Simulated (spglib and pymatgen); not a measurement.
Space group Pnma (No. 62); a = 11.5678 Å, b = 6.5404 Å, c = 5.3425 Å, α = β = γ = 90.00°

```json
[
 {"atom": "Na", "site": "4b", "symmetry": "-1", "x": "0.0000", "y": "0.0000", "z": "0.5000"},
 {"atom": "Tb", "site": "4c", "symmetry": ".m.", "x": "0.2778", "y": "0.2500", "z": "0.4959"},
 {"atom": "Ge", "site": "4c", "symmetry": ".m.", "x": "0.0972", "y": "0.2500", "z": "0.0551"},
 {"atom": "O", "site": "4c", "symmetry": ".m.", "x": "0.4551", "y": "0.2500", "z": "0.3252"},
 {"atom": "O", "site": "8d", "symmetry": "1", "x": "0.1737", "y": "0.0431", "z": "0.2078"},
 {"atom": "O", "site": "4c", "symmetry": ".m.", "x": "0.1107", "y": "0.2500", "z": "0.7294"}
]
```

All Tb atoms are moved by 0.15 Å along [010], the rest is kept.

### Question
What space group results, and how do the sites split?

### Answer
Orthorhombic, point group mm2 (order 4, from 8), Pearson symbol oP28. Geometry alone; nothing is said of energy. Sites in one of the equivalent settings:

Space group Pna2₁ (No. 33); a = 11.568 Å, b = 5.342 Å, c = 6.540 Å, α = 90.00°, β = 90.00°, γ = 90.00°

| atom | site | symmetry | x | y | z |
|---|---|---|---|---|---|
| Na | 4a | 1 | 0.0000 | 0.5000 | 0.0000 |
| Tb | 4a | 1 | 0.2778 | 0.4959 | 0.2271 |
| Ge | 4a | 1 | 0.0972 | 0.0551 | 0.2500 |
| O | 4a | 1 | 0.4551 | 0.3252 | 0.2500 |
| O | 4a | 1 | 0.1737 | 0.2078 | 0.4569 |
| O | 4a | 1 | 0.1737 | 0.2078 | 0.0431 |
| O | 4a | 1 | 0.1107 | 0.7294 | 0.2500 |

Coordinates from mp-16927 of the Materials Project (computed, not measured). By spglib and pymatgen, symprec 0.01 Å.
